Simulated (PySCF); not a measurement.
Gas-phase reaction: 2 GaH₃.NH₃ = 2 GaH + 5 H₂ + N₂

Energies from PySCF (xtb for GFN2), thermal terms from the rigid-rotor harmonic-oscillator model, ideal gas at 1 bar. † marks an energy on the PBE0/def2-TZVP geometry and frequencies; other levels use their own. 6-31G* has spherical d functions here. All species are closed-shell singlets. B3LYP is the form with VWN-RPA correlation. Ga: all electrons, no relativistic terms. Adducts (GaH₃.NH₃) have no counterpoise correction, and HF, PBE, BLYP, B3LYP and PBE0 lack dispersion. GaH₃.NH₃, GaH: computed as isolated molecules; such fragments, hydroxides, amides, oligomers or adducts are transient or little studied in the gas.

```csv
level,"ΔH°(298 K), kJ"
B3LYP/def2-TZVP†,356
BLYP/def2-TZVP†,281
GFN2-xTB,[?]
HF/6-31G*,[?]
M06-2X/def2-TZVP†,[?]
PBE0/def2-SVP†,[?]
PBE0/def2-TZVP,470
LDA/def2-TZVP†,646
ωB97M-V/def2-TZVP†,424
ωB97X-V/def2-TZVP†,458
```

Question: Complete the blanks.

Answer: 
- GFN2-xTB, ΔH°(298 K), kJ: 594
- HF/6-31G*, ΔH°(298 K), kJ: 364
- M06-2X/def2-TZVP†, ΔH°(298 K), kJ: 404
- PBE0/def2-SVP†, ΔH°(298 K), kJ: 529
